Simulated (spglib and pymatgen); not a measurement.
**Sr$_{2}$CuSi$_{2}$O$_{7}$ in P-42₁m**

```cif
data_Cu2O14Si4Sr4
_chemical_formula_sum 'Sr4 Si4 Cu2 O14'
_space_group_name_H-M_alt 'P-421m'
_space_group_IT_number 113
_space_group_name_Hall 'P -4 2ab'
_cell_length_a 8.20647
_cell_length_b 8.20647
_cell_length_c 5.11144
_cell_angle_alpha 90.000
_cell_angle_beta 90.000
_cell_angle_gamma 90.000
loop_
_atom_site_label
_atom_site_type_symbol
_atom_site_symmetry_multiplicity
_atom_site_Wyckoff_symbol
_atom_site_fract_x
_atom_site_fract_y
_atom_site_fract_z
_atom_site_occupancy
Sr1 Sr 4 e 0.16653 0.33347 0.00885 1
Si1 Si 4 e 0.36378 0.13622 0.46347 1
Cu1 Cu 2 b 0.50000 0.50000 0.50000 1
O1 O 8 f 0.19326 0.08148 0.32040 1
O2 O 4 e 0.13500 0.63500 0.22050 1
O3 O 2 c 0.50000 0.00000 0.34746 1
```

Question: Decompose the zone-centre vibrations into irreducible representations and say which are IR or Raman active.

Answer: Point group -42m, 24 atoms in the primitive cell, 72 modes. Γ = 10A1 + 6A2 + 7B1 + 11B2 + 19E. Acoustic: B2 + E. IR active: 10B2 + 18E. Raman active: 10A1 + 7B1 + 10B2 + 18E. Silent: 6A2. (Labels as in phonopy's character tables, standard setting.)

The structure is the DFT-relaxed one (GGA, GGA+U or r2SCAN) of Materials Project entry mp-15748. Worked out with spglib and pymatgen to 0.01 Å.
